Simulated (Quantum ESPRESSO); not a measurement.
Field gradients of LiNbSe₂ from PBE PAW (JTH datasets; density from pw.x of a modified build of Quantum ESPRESSO, gradients reconstructed from it by a script). The input of pw.x:

```
&CONTROL
  calculation = 'scf'
  prefix = 'x'
  pseudo_dir = './pseudo'
  outdir = './out'
  tprnfor = .true.
/
&SYSTEM
  ibrav = 0
  nat = 8
  ntyp = 3
  ecutwfc = 40
  ecutrho = 160
  occupations = 'fixed'
  nbnd = 32
/
&ELECTRONS
  conv_thr = 1e-11
/
ATOMIC_SPECIES
Li 6.940 Li.GGA_PBE-JTH.UPF
Nb 92.906 Nb.GGA_PBE-JTH.UPF
Se 78.971 Se.GGA_PBE-JTH.UPF
CELL_PARAMETERS angstrom
    3.533309904977     0.000000000000     0.000000000000
   -1.766654952489     3.059936137153     0.000000000000
    0.000000000000     0.000000000000    13.542320000000
ATOMIC_POSITIONS crystal
Li     0.000000000000     0.000000000000     0.000000000000
Li     0.000000000000     0.000000000000     0.500000000000
Nb     0.000000000000     0.000000000000     0.250000000000
Nb     0.000000000000     0.000000000000     0.750000000000
Se     0.333333333333     0.666666666667     0.126950000000
Se     0.666666666667     0.333333333333     0.873050000000
Se     0.666666666667     0.333333333333     0.626950000000
Se     0.333333333333     0.666666666667     0.373050000000
K_POINTS automatic
7 7 2 0 0 0
```
Geometry: a computed entry of the Materials Project; it was not checked against measured cells. It is LiNbSe2 in P6₃/mmc; whether this form has been observed was not checked. Stability against distortions was not tested. The run has no spin polarisation.

Vzz is the sum of three terms, each taken along its main axis: the smooth valence density, the ions (nucleus and frozen core) with the augmentation charges of all other spheres, and the all-electron minus smooth density in the atom's own sphere. The split hangs on the datasets.  Cores are frozen. Nb, Se had no test against all-electron runs.

```tsv
site	smooth valence density	ions and other spheres	own sphere	Vzz (a.u.)
Nb (atoms 3, 4)	0.160	-0.157	___	___
Se (atoms 5, 6, 7, 8)	-0.040	0.029	___	___
```

Task: What belongs in the gaps?

Result: 
- Nb (atoms 3, 4), own sphere: -0.344
- Nb (atoms 3, 4), Vzz (a.u.): -0.341
- Se (atoms 5, 6, 7, 8), own sphere: -0.370
- Se (atoms 5, 6, 7, 8), Vzz (a.u.): -0.381
